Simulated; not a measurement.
C₂H₈S₂Si, singlet, geometry from GFN2-xTB; the program with CASSCF(2,2)/STO-3G.

Here is a job for the program.
Input for the program:
```yaml
crystal:
  periodic: [false, false, false]
  atoms:
    - {symbol: Si, position_ang: [-0.16428060, -1.19261205, 0.11777599]}
    - {symbol: S, position_ang: [1.09375442, 0.00893692, 1.37585285]}
    - {symbol: C, position_ang: [2.17050731, 0.77842003, 0.12066779]}
    - {symbol: S, position_ang: [-1.08739992, 0.03719417, -1.38040850]}
    - {symbol: C, position_ang: [-1.88516553, 1.29304819, -0.32523492]}
    - {symbol: H, position_ang: [-1.14892018, -1.73497068, 1.03252117]}
    - {symbol: H, position_ang: [0.61459810, -2.14399579, -0.64945517]}
    - {symbol: H, position_ang: [1.56433242, 1.20623881, -0.67237081]}
    - {symbol: H, position_ang: [2.84747359, 0.03077101, -0.28050426]}
    - {symbol: H, position_ang: [2.73232388, 1.55723160, 0.62485479]}
    - {symbol: H, position_ang: [-1.16580726, 1.68689589, 0.38666029]}
    - {symbol: H, position_ang: [-2.72677236, 0.84547207, 0.19397118]}
    - {symbol: H, position_ang: [-2.23102231, 2.08201906, -0.98424774]}
basis:
  gaussian:
    orbitals: STO-3G
hamiltonian:
  xc: hf
magnetization: {spin_polarized: false}
correlation: {active_space: {window: {electrons: 2, orbitals: 2}}}
```

The log (banner, timings and long lists left out):

```
Functional definition: HF
546 factors; integrals over basis functions are off by at most 2.5e-5 eV
mean field evaluation 1: about -31330.8852 eV, gradient 2.2e1 eV
mean field evaluation 2: about -31331.0440 eV, gradient 2.2e1 eV
mean field evaluation 4: about -31333.3354 eV, gradient 1.2e0 eV
mean field evaluation 8: about -31333.3432 eV, gradient 1.7e-6 eV
mean field -31333.34324141 eV, -1151.4791256190 hartree, gradient 5.5e-7 eV, S^2 0.000000; 0 other end points of the search recorded, 0 dependent functions left out
reference -31333.34324141 eV, -1151.4791256190 hartree; 33, 33 occupied and 12, 12 virtual orbitals, 546 factors
state -31333.84298775 eV, -1151.4974909582 hartree
Total energy: -31333.84298775 eV, -1151.4974909582 hartree
```
